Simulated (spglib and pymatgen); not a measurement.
## YMg3: one structure

```yaml
crystal:
  lattice:
    - [6.68493, 0.00000, 0.00000]
    - [-3.34246, 5.78932, 0.00000]
    - [0.00000, 0.00000, 5.16703]
  atoms:
    - { symbol: Y, position: [0.66667, 0.33333, 0.25000] }
    - { symbol: Y, position: [0.33333, 0.66667, 0.75000] }
    - { symbol: Mg, position: [0.16262, 0.32523, 0.25000] }
    - { symbol: Mg, position: [0.83738, 0.67477, 0.75000] }
    - { symbol: Mg, position: [0.83738, 0.16262, 0.75000] }
    - { symbol: Mg, position: [0.16262, 0.83738, 0.25000] }
    - { symbol: Mg, position: [0.67477, 0.83738, 0.25000] }
    - { symbol: Mg, position: [0.32523, 0.16262, 0.75000] }
```

### Question
Give the reciprocal lattice vectors (with 2π) and the volume of the Brillouin zone.

### Answer
rows in 1/Å:
```
0.9399  0.5427  0.0000
0.0000  1.0853  0.0000
0.0000  0.0000  1.2160
```

Zone volume 1.240 Å⁻³.

### Question
Reduce the Γ-centred 4×4×5 Monkhorst–Pack mesh by symmetry and time reversal: how many points are left?

### Answer
12 of 80.

### Question
Which high-symmetry points and path would a band plot use?

### Answer
One answer among several that fit: the path of Hinuma et al. (seekpath, lattice type hP2): Γ–M, M–K, K–Γ, Γ–A, A–L, L–H, H–A, L–M, H–K.

```csv
point,k1,k2,k3
Γ,0.0000,0.0000,0.0000
M,0.5000,0.0000,0.0000
K,0.3333,0.3333,0.0000
A,0.0000,0.0000,0.5000
L,0.5000,0.0000,0.5000
H,0.3333,0.3333,0.5000
```

Structure: Materials Project mp-971794, relaxed with DFT. By spglib and pymatgen, symprec 0.01 Å.
